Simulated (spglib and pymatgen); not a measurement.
Space group P6₃/m (No. 176); a = b = 7.7034 Å, c = 5.3034 Å, α = β = 90.00°, γ = 120.00°

```tsv
atom	site	symmetry	x	y	z
Sr	6h	m..	0.3633	0.2664	0.2500
Ir	2c	-6..	0.3333	0.6667	0.2500
N	6h	m..	0.1050	0.4053	0.2500
```

All Sr atoms are moved by 0.15 Å along [010], the rest is kept.

Question: Which space group has the crystal after this change?

Answer: Monoclinic, point group m (order 2, from 12), Pearson symbol mP14. Geometry alone; nothing is said of energy. Sites in one of the equivalent settings:

Space group Pm (No. 6); a = c = 7.703 Å, b = 5.303 Å, α = γ = 90.00°, β = 120.00°

```tsv
atom	site	symmetry	x	y	z
Sr	1b	m	0.9031	0.5000	0.6562
Sr	1a	m	0.0969	0.0000	0.3828
Sr	1a	m	0.2664	0.0000	0.9226
Sr	1b	m	0.7336	0.5000	0.1164
Sr	1b	m	0.3633	0.5000	0.2859
Sr	1a	m	0.6367	0.0000	0.7530
Ir	1a	m	0.6667	0.0000	0.3333
Ir	1b	m	0.3333	0.5000	0.6667
N	1a	m	0.8950	0.0000	0.5947
N	1b	m	0.1050	0.5000	0.4053
N	1b	m	0.3004	0.5000	0.8950
N	1a	m	0.6996	0.0000	0.1050
N	1a	m	0.4053	0.0000	0.3004
N	1b	m	0.5947	0.5000	0.6996
```

Coordinates from mp-1029741 of the Materials Project (computed, not measured). By spglib and pymatgen, symprec 0.01 Å.
